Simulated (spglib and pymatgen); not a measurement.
```cif
data_Na2O13W4
_chemical_formula_sum 'Na2 W4 O13'
_space_group_name_H-M_alt 'P-1'
_space_group_IT_number 2
_space_group_name_Hall '-P 1'
_cell_length_a 3.85190
_cell_length_b 8.33069
_cell_length_c 8.41984
_cell_angle_alpha 95.660
_cell_angle_beta 103.087
_cell_angle_gamma 90.407
loop_
_atom_site_label
_atom_site_type_symbol
_atom_site_symmetry_multiplicity
_atom_site_Wyckoff_symbol
_atom_site_fract_x
_atom_site_fract_y
_atom_site_fract_z
_atom_site_occupancy
Na1 Na 2 i 0.28860 0.31180 0.57740 1
W1 W 2 i 0.04000 0.36790 0.17510 1
W2 W 2 i 0.14790 0.97590 0.19690 1
O1 O 2 i 0.00200 0.15510 0.00440 1
O2 O 2 i 0.39080 0.01060 0.81300 1
O3 O 2 i 0.56520 0.35680 0.15800 1
O4 O 1 c 0.00000 0.50000 0.00000 1
O5 O 2 i 0.16320 0.51090 0.34730 1
O6 O 2 i 0.18330 0.84580 0.35000 1
O7 O 2 i 0.15510 0.18960 0.31010 1
```

With the formal charges Na +1, W +6, O -2, give the electrostatic site potentials and the Ewald energy per formula unit.

Ewald energy -1090.08 eV per Na2W4O13 (-105177 kJ/mol). Potentials: Na (2i) -19.29 V, W (2i at 0.040, 0.368, 0.175) -59.77 V, W (2i at 0.148, 0.976, 0.197) -57.55 V, O (2i at 0.002, 0.155, 0.004) 34.62 V, O (2i at 0.391, 0.011, 0.813) 31.87 V, O (2i at 0.565, 0.357, 0.158) 30.06 V, O (1c) 31.17 V, O (2i at 0.163, 0.511, 0.347) 20.63 V, O (2i at 0.183, 0.846, 0.350) 22.56 V, O (2i at 0.155, 0.190, 0.310) 28.13 V (zero of potential: the cell average). This is the point-charge term alone, without repulsion, polarisation or covalency.

The structure is the DFT-relaxed one (GGA, GGA+U or r2SCAN) of Materials Project entry mp-27248. Analysis: spglib and pymatgen, 0.01 Å.
